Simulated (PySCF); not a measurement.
Gas-phase reaction: 2 HSiNH2 + H2 + 2 Cl = 2 SiH2ClNH2

Method: PySCF energies plus ideal-gas RRHO corrections (1 bar). † marks an energy on the PBE0/def2-TZVP geometry and frequencies; other levels use their own. CCSD(T) freezes the core. 6-31G* has spherical d functions here. Open shells (unrestricted): Cl (multiplicity 2, electronic degeneracy 6); the rest are closed-shell singlets. Spin-orbit splitting is ignored; it lowers the true energy and changes the entropy of Cl. B3LYP is the form with VWN-RPA correlation. HSiNH2, SiH2ClNH2: computed as isolated molecules; such fragments, hydroxides, amides, oligomers or adducts are transient or little studied in the gas. CCSD(T) isn't extrapolated to the basis-set limit; its ΔH°(298 K) is -847.9 kJ in def2-SVP and -917.8 kJ in def2-TZVPP. The harmonic model lacks anharmonicity and excited electronic states, which grow with temperature; levels with a mode under 35 cm⁻¹ are left out. Internal rotation in HSiNH2, SiH2ClNH2 is treated as a harmonic vibration of one conformer, which makes the entropy rough.

ΔH° and ΔS° at 298 K: B3LYP/6-31G* -862 kJ, -371 J/K; CCSD(T)/def2-TZVPP† -918 kJ, -370 J/K; HF/6-31G* -774 kJ, -372 J/K; PBE/def2-TZVP† -934 kJ, -370 J/K.

**Question.** With the heat capacities included, give log10 K (1 bar) at 500, 600, 800, 1400, 2000 K from B3LYP/6-31G*, CCSD(T)/def2-TZVPP†, HF/6-31G*, PBE/def2-TZVP†.

**Answer.** 
| T (K) | B3LYP/6-31G* | CCSD(T)/def2-TZVPP† | HF/6-31G* | PBE/def2-TZVP† |
|---|---|---|---|---|
| 500 | 70.6 | 76.5 | 61.3 | 78.2 |
| 600 | 55.6 | 60.5 | 47.8 | 61.9 |
| 800 | 36.8 | 40.5 | 30.9 | 41.5 |
| 1400 | 12.7 | 14.9 | 9.3 | 15.5 |
| 2000 | 3.2 | 4.8 | 0.7 | 5.2 |
